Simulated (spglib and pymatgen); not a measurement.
Space group I4/mmm (No. 139); a = b = 4.1318 Å, c = 21.0328 Å, α = β = γ = 90.00°

| atom | site | symmetry | x | y | z |
|---|---|---|---|---|---|
| Sr | 2b | 4/mmm | 0.0000 | 0.0000 | 0.5000 |
| Sr | 4e | 4mm | 0.0000 | 0.0000 | 0.3135 |
| Hf | 4e | 4mm | 0.0000 | 0.0000 | 0.0994 |
| O | 2a | 4/mmm | 0.0000 | 0.0000 | 0.0000 |
| O | 8g | 2mm. | 0.0000 | 0.5000 | 0.0977 |
| O | 4e | 4mm | 0.0000 | 0.0000 | 0.1982 |

All O atoms are moved by 0.15 Å along [111], the rest is kept.

Q: Which space group has the crystal after this change?

A: Monoclinic, point group m (order 2, from 16), Pearson symbol mS24. Sites in one of the equivalent settings:

Space group Cm (No. 8); a = 5.843 Å, b = 5.843 Å, c = 10.915 Å, α = 90.00°, β = 105.53°, γ = 90.00°

```
atom  site  symmetry       x       y       z
----  ----  --------  ------  ------  ------
Sr      2a         m  0.0000  0.5000  0.0000
Sr      2a         m  0.1865  0.5000  0.3730
Sr      2a         m  0.3135  0.0000  0.6270
Hf      2a         m  0.4006  0.5000  0.8011
Hf      2a         m  0.0994  0.0000  0.1989
O       2a         m  0.0000  0.0000  0.0137
O       4b         1  0.3477  0.2500  0.2091
O       4b         1  0.1523  0.2500  0.8184
O       2a         m  0.3018  0.5000  0.6173
O       2a         m  0.1982  0.0000  0.4102
```

Coordinates from mp-779517 of the Materials Project (computed, not measured). Worked out with spglib and pymatgen to 0.01 Å.
